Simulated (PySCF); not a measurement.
C3H12BN, charge -1, doublet, at the geometry of the source list (a state made from the parent by changing its charge; the spin is typed, not shown lowest) (in this run its highest filled SCF level lies above zero, so its values depend strongly on the basis, on diffuse functions most of all). Base run: M062X/6-31G run with PySCF.

Here is a job for PySCF.
```python
from pyscf import gto, scf, dft

mol = gto.M(
    atom='''
B     0.73750000    1.03520000    0.98470000
H     1.90450000    0.92400000    0.77220000
H     0.32390000    2.11630000    0.70250000
H     0.44290000    0.70950000    2.09220000
C     0.28370000    0.31700000   -1.41040000
N    -0.02000000   -0.02810000   -0.02680000
C    -1.46080000    0.04080000    0.18640000
C     0.44840000   -1.38070000    0.25100000
H    -0.19710000   -0.37960000   -2.10670000
H     1.36090000    0.29130000   -1.56150000
H    -0.06310000    1.32760000   -1.61550000
H    -1.68590000   -0.21350000    1.22000000
H    -1.99290000   -0.64740000   -0.48030000
H    -1.80510000    1.05680000    0.00480000
H    -0.04610000   -2.11190000   -0.39860000
H     1.52390000   -1.43000000    0.09490000
H     0.24530000   -1.62730000    1.29110000
''',
    basis='6-31g',
    charge=-1,
    spin=1,
    verbose=4,
)

mf = dft.UKS(mol)
mf.xc = 'm062x'
mf.kernel()
```

The base run was repeated with changes; each row names its change, and settings that it needs were set with it.

| change | ΔE vs base (µEh) | SCF cycles | <S^2> | outcome |
|---|---|---|---|---|
| base | 0.0 | 13 | 0.751 | converged |
| DIIS = ADIIS | 0.0 | 23 | 0.751 | converged |
| diis_space = 12 | 0.0 | 13 | 0.751 | converged |
| init_guess = 1e | 0.0 | 19 | 0.751 | converged |
| conv_tol_grad = 1e-7 | 0.0 | 16 | 0.751 | converged |
| conv_tol = 1e-4 | 5.8 | 7 | 0.751 | converged |
| diis = off (with mf.max_cycle = 100) | - | 100 | - | not converged |
| conv_tol = 1e-11 | 0.0 | 14 | 0.751 | converged |
| conv_tol = 1e-6 | 0.0 | 10 | 0.751 | converged |
| level_shift = 0.3 (with mf.max_cycle = 100) | 0.0 | 25 | 0.751 | converged |
| conv_tol = 1e-7 | 0.0 | 11 | 0.751 | converged |
| level_shift = 0.1 (with mf.max_cycle = 100) | 0.0 | 17 | 0.751 | converged |
| init_guess = vsap | 0.0 | 16 | 0.751 | converged |

Open shells are given as the SCF converged; they aren't shown to be the lowest states, and a large step between rows can be another state.
